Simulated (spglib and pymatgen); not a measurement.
Space group P6/mmm (No. 191); a = 5.670 Å, b = 5.670 Å, c = 9.144 Å, α = 90.00°, β = 90.00°, γ = 120.00°

| atom | site | symmetry | x | y | z |
|---|---|---|---|---|---|
| Tm | 1a | 6/mmm | 0.0000 | 0.0000 | 0.0000 |
| Mn | 6i | 2mm | 0.5000 | 0.5000 | 0.2468 |
| Sn | 2d | -6m2 | 0.3333 | 0.6667 | 0.5000 |
| Sn | 2e | 6mm | 0.0000 | 0.0000 | 0.3335 |
| Sn | 2c | -6m2 | 0.3333 | 0.6667 | 0.0000 |

In the conventional cell, repeated periodically, the Sn atom at (0.3333, 0.6667, 0.0000) of the first cell is replaced by Sc; no atom relaxes.

Task: Give the symmetry of the changed crystal and its independent sites.

Result: Hexagonal, point group -6m2 (order 12, from 24), Pearson symbol hP13. Sites in one of the equivalent settings:

Space group P-6m2 (No. 187); a = 5.670 Å, b = 5.670 Å, c = 9.144 Å, α = 90.00°, β = 90.00°, γ = 120.00°

```tsv
atom	site	symmetry	x	y	z
Tm	1a	-6m2	0.0000	0.0000	0.0000
Mn	6n	.m.	0.5000	0.5000	0.2468
Sn	1f	-6m2	0.6667	0.3333	0.5000
Sn	1d	-6m2	0.3333	0.6667	0.5000
Sn	2g	3m.	0.0000	0.0000	0.3335
Sc	1c	-6m2	0.3333	0.6667	0.0000
Sn	1e	-6m2	0.6667	0.3333	0.0000
```

The structure is the DFT-relaxed one (GGA, GGA+U or r2SCAN) of Materials Project entry mp-4298. By spglib and pymatgen, symprec 0.01 Å.
